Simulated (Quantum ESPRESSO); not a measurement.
Electric field gradients in KH (changed cell)

```xyz
2
Lattice="0.0000 2.8504 2.8079 2.8504 0.0000 2.8079 2.8504 2.8504 0.0000" Properties=species:S:1:pos:R:3 pbc="T T T"
K      0.0000     0.0000     0.0000
H      2.8504     2.8504     2.8079
```
The cell was made here from a computed Materials Project entry: strained by -1 % along the cube axis and by +0.5 % across it, atoms relaxed (PBE without dispersion, pw.x of a modified build of Quantum ESPRESSO, symmetry kept). The parent is KH in Fm-3m; whether this form has been observed was not checked. Stability against distortions was not tested.

Computed: field gradients by a PBE PAW density (pw.x of Quantum ESPRESSO, JTH datasets) with the all-electron reconstruction of Petrilli and co-workers, 30 Ha, k-mesh 7×7×7 through Γ.

```json
[
 {"site": "K (atom 1)", "site symmetry": "4/mmm", "Vzz (10²¹ V/m²)": "-0.28", "η_Q": "0.00", "∣C_Q∣ (MHz)": "0.40 (³⁹K)"},
 {"site": "H (atom 2)", "site symmetry": "4/mmm", "Vzz (10²¹ V/m²)": "under 0.2", "η_Q": "–", "∣C_Q∣ (MHz)": "under 0.013 (²H)"}
]
```

Quadrupole moments taken as inputs (sizes, barn, from the tables of PySCF and pymatgen): ³⁹K 0.0585, ²H 0.00286.

Principal values are ordered |Vxx| ≤ |Vyy| ≤ |Vzz|, η = (Vxx − Vyy)/Vzz, and C_Q = eQVzz/h is given by its size. Cores are frozen. Against all-electron runs on small test molecules, this scheme's |Vzz| missed by +10 % on K. Static lattice: thermal averaging is not included.
